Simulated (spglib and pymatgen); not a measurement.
## Pr(CoP₃)₄: one structure

This cell was written in a non-standard basis with a shifted origin.

```cif
data_Co4P12Pr
_chemical_formula_sum 'Co4 P12 Pr1'
_space_group_name_H-M_alt 'P 1'
_space_group_IT_number 1
_cell_length_a 11.06617
_cell_length_b 7.82496
_cell_length_c 6.77661
_cell_angle_alpha 125.264
_cell_angle_beta 144.736
_cell_angle_gamma 45.000
loop_
_space_group_symop_operation_xyz
  'x, y, z'
loop_
_atom_site_label
_atom_site_type_symbol
_atom_site_fract_x
_atom_site_fract_y
_atom_site_fract_z
_atom_site_occupancy
Co1 Co 0.28411 0.90150 0.07874 1
Co2 Co 0.78411 0.40150 0.07874 1
Co3 Co 0.78411 0.90150 0.07874 1
Co4 Co 0.28411 0.40150 0.07874 1
P1 P 0.93071 0.54880 0.87194 1
P2 P 0.13681 0.19540 0.57874 1
P3 P 0.43141 0.90080 0.57874 1
P4 P 0.63751 0.25420 0.28554 1
P5 P 0.13681 0.90220 0.57874 1
P6 P 0.07801 0.75490 0.87334 1
P7 P 0.63751 0.54880 0.28554 1
P8 P 0.43141 0.60760 0.57874 1
P9 P 0.49021 0.04810 0.28414 1
P10 P 0.78341 0.75490 0.28414 1
P11 P 0.78481 0.04810 0.87334 1
P12 P 0.93071 0.25420 0.87194 1
Pr1 Pr 0.28411 0.40150 0.57874 1
```

Task: Determine the space group and list the independent atoms.

Result: Cubic, point group m-3, Pearson symbol cI34; the primitive cell holds 17 atoms. Sites, in one of the equivalent choices of origin:

Space group Im-3 (No. 204); a = b = c = 7.8250 Å, α = β = γ = 90.00°

```json
[
 {"atom": "Pr", "site": "2a", "symmetry": "m-3.", "x": "0.0000", "y": "0.0000", "z": "0.0000"},
 {"atom": "Co", "site": "8c", "symmetry": ".-3.", "x": "0.2500", "y": "0.2500", "z": "0.2500"},
 {"atom": "P", "site": "24g", "symmetry": "m..", "x": "0.0000", "y": "0.3534", "z": "0.1473"}
]
```

The structure is the DFT-relaxed one (GGA, GGA+U or r2SCAN) of Materials Project entry mp-1105673. Analysis: spglib and pymatgen, 0.01 Å.
